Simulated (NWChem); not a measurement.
```tsv
	SMILES	formula	geometry optimised at
A	O=C=N[SiH](F)F	CHF2NOSi	PBE0/def2-SVP
B	[NH2][Ge]([F])([Cl])[Cl]	GeNH2Cl2F	PBE-D3(BJ)/def2-SVP
C	O(B(F)[SiH3])C	CH6BFOSi	PBE0/def2-SVP
D	C[Se]I	CH3ISe	PBE0/def2-SVP
```

**Question.** Rank by dipole moment, lowest first, as NWChem gives it at PBE/def2-SVP; def2 core potentials past Kr. Flexible species stand in one conformer each, which need not be the lowest.

**Answer.** A (1.25 D), D (1.73 D), C (2.24 D), B (3.00 D)
